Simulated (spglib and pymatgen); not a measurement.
# Sm₂Fe₄Co₁₃ in R3m

Space group R3m, hexagonal axes (No. 160); a = 8.379 Å, b = 8.379 Å, c = 12.321 Å, α = 90.00°, β = 90.00°, γ = 120.00°

```
atom  site  symmetry       x       y       z
----  ----  --------  ------  ------  ------
Sm      3a        3m  0.0000  0.0000  0.6569
Sm      3a        3m  0.0000  0.0000  0.3431
Fe      9b        .m  0.3377  0.1688  0.1663
Fe      3a        3m  0.0000  0.0000  0.0937
Co     18c         1  0.0000  0.2871  0.0001
Co      9b        .m  0.1653  0.3307  0.1779
Co      9b        .m  0.0011  0.5006  0.1565
Co      3a        3m  0.0000  0.0000  0.9029
```

**Question.** Decompose the zone-centre vibrations into irreducible representations and say which are IR or Raman active.

**Answer.** Point group 3m, 19 atoms in the primitive cell, 57 modes. Γ = 13A1 + 6A2 + 19E. Acoustic: A1 + E. IR active: 12A1 + 18E. Raman active: 12A1 + 18E. Silent: 6A2. (Labels as in phonopy's character tables, standard setting.)

**Question.** Can this crystal be polar, piezoelectric or chiral, and how many independent tensor components has it?

**Answer.** 
* **Point group**: 3m
* **Centre of inversion**: no
* **Chiral (Sohncke) group**: no
* **Spontaneous polarisation**: allowed, components z
* **Dielectric tensor**: 2 independent; non-zero ε11, ε22, ε33
* **Piezoelectric tensor**: 4 independent; non-zero d15, d16, d21, d22, d24, d31, d32, d33
* **Elastic tensor**: 6 independent; non-zero C11, C12, C13, C14, C22, C23, C24, C33, C44, C55, C56, C66

(Cartesian frame: a along x, b in the xy plane; Voigt indices.)

Structure: Materials Project mp-1219231, relaxed with DFT. Analysis: spglib and pymatgen, 0.01 Å.
